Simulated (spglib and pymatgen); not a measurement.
Space group Pnma (No. 62); a = 10.646 Å, b = 6.408 Å, c = 5.065 Å, α = 90.00°, β = 90.00°, γ = 90.00°

| atom | site | symmetry | x | y | z |
|---|---|---|---|---|---|
| Na | 4b | -1 | 0.0000 | 0.0000 | 0.5000 |
| Mn | 4c | .m. | 0.2170 | 0.2500 | 0.0162 |
| P | 4c | .m. | 0.1041 | 0.7500 | 0.0701 |
| O | 8d | 1 | 0.1719 | 0.5571 | 0.1998 |
| O | 4c | .m. | 0.0351 | 0.2500 | 0.8344 |
| O | 4c | .m. | 0.3874 | 0.2500 | 0.2659 |

Generate every atomic position in the conventional cell.

28 atoms, in fractional coordinates:

| atom | x | y | z |
|---|---|---|---|
| Na | 0.0000 | 0.0000 | 0.5000 |
| Na | 0.0000 | 0.5000 | 0.5000 |
| Na | 0.5000 | 0.0000 | 0.0000 |
| Na | 0.5000 | 0.5000 | 0.0000 |
| Mn | 0.2170 | 0.2500 | 0.0162 |
| Mn | 0.2830 | 0.7500 | 0.5162 |
| Mn | 0.7170 | 0.2500 | 0.4838 |
| Mn | 0.7830 | 0.7500 | 0.9838 |
| P | 0.1041 | 0.7500 | 0.0701 |
| P | 0.3959 | 0.2500 | 0.5701 |
| P | 0.6041 | 0.7500 | 0.4299 |
| P | 0.8959 | 0.2500 | 0.9299 |
| O | 0.1719 | 0.5571 | 0.1998 |
| O | 0.1719 | 0.9429 | 0.1998 |
| O | 0.3281 | 0.0571 | 0.6998 |
| O | 0.3281 | 0.4429 | 0.6998 |
| O | 0.6719 | 0.5571 | 0.3002 |
| O | 0.6719 | 0.9429 | 0.3002 |
| O | 0.8281 | 0.0571 | 0.8002 |
| O | 0.8281 | 0.4429 | 0.8002 |
| O | 0.0351 | 0.2500 | 0.8344 |
| O | 0.4649 | 0.7500 | 0.3344 |
| O | 0.5351 | 0.2500 | 0.6656 |
| O | 0.9649 | 0.7500 | 0.1656 |
| O | 0.1126 | 0.7500 | 0.7659 |
| O | 0.3874 | 0.2500 | 0.2659 |
| O | 0.6126 | 0.7500 | 0.7341 |
| O | 0.8874 | 0.2500 | 0.2341 |

Structure: Materials Project mp-775855, relaxed with DFT. (spglib and pymatgen; tolerance 0.01 Å.)
